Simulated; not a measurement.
**Habitual settings against a tight run: LaGa₂Pd₂ (P1, 10 atoms in the cell)**

Self-consistent single point.

```yaml
crystal:
  lattice:
    - [4.42219, 0.00000, 0.00000]
    - [0.00000, 4.42219, 0.00000]
    - [0.00000, 0.00000, 10.02456]
  atoms:
    - { symbol: La, position: [0.99806, 0.50037, 0.24962] }
    - { symbol: La, position: [0.49507, 0.01014, 0.74899] }
    - { symbol: Ga, position: [0.00065, 0.98839, 0.50077] }
    - { symbol: Ga, position: [0.50155, 0.50046, 0.49820] }
    - { symbol: Ga, position: [0.99731, 0.49334, 0.87490] }
    - { symbol: Ga, position: [0.51054, 0.99803, 0.12575] }
    - { symbol: Pd, position: [0.00021, 0.00556, 0.00139] }
    - { symbol: Pd, position: [0.49267, 0.51077, 0.99987] }
    - { symbol: Pd, position: [0.00385, 0.49504, 0.62765] }
    - { symbol: Pd, position: [0.50009, 0.99791, 0.37286] }
```

Level of theory: LDA (PW92), PAW files made with PBE (plane waves).

Base settings: basis.ecutwfc = 420 eV; kpoints.mp_grid.grid = 5 5 2; hamiltonian.xc = lda; hamiltonian.pseudopotentials = {kind: paw} (the program's default PAW files); scf.occupations.method = fermi_dirac; scf.occupations.width = 0.136 eV.

Tight run (finer mesh or higher cutoff; not a proven limit): basis.ecutwfc: 420 eV → 590 eV; kpoints.mp_grid.grid: 5 5 2 → 7 7 3; scf.convergence.dr2_threshold: default (1e-07 eV) → 1e-09 eV. It gave Fermi level (on the code's own zero) 13.61 eV; pressure -5.78 GPa; largest force (vector length) 0.437 eV/Å.

Quick runs, as changes from the base:
- A: the base itself
- B: basis.ecutwfc: 420 eV → 210 eV; kpoints.mp_grid.grid: 5 5 2 → 2 2 2; scf.occupations.method: fermi_dirac → methfessel_paxton; scf.occupations.width: 0.136 eV → 0.272 eV
- C: basis.ecutwfc: 420 eV → 250 eV; kpoints.mp_grid.grid: 5 5 2 → 1 1 1; scf.occupations.method: fermi_dirac → gaussian; scf.occupations.width: 0.136 eV → 0.272 eV; kpoints.mp_grid.shift: default → 0.5 0.5 0.5; scf.convergence.dr2_threshold: default (1e-07 eV) → 0.001 eV

Energies are extrapolated to zero smearing width, which holds to low order in the width alone.

The count of work is k-points × plane waves × bands × iterations; it is no time. 

Pressures in the table are the program's without its Pulay estimate, at a fixed set of plane waves; the tight run's value above holds the estimate.

The starting cell comes from a database of computed structures (which also holds hypothetical and non-ambient phases and stackings), without a prior relaxation at this level. Its atoms were displaced at random from the sites of space group no. 129. Spin polarisation is off. In the base run, with a pressure of about -6 GPa the cell is away from its equilibrium volume at this level.

```csv
run,energy less tight (meV/atom),pressure less tight (GPa),largest miss in a force vector (eV/Å),count of work / tight
A,-1.7,-0.06,0.062,0.19
B,4538.4,-187.78,1.057,0.020
C,1456.8,-60.41,1.047,0.0030
```

Among the runs at the tight run's level, the energy misses run from 1.7 to 4538.4 meV/atom.

Left out of this page: 3 runs of the series outside the window shown, repeating another row's setting, or not comparable.

Keys are those of the program.
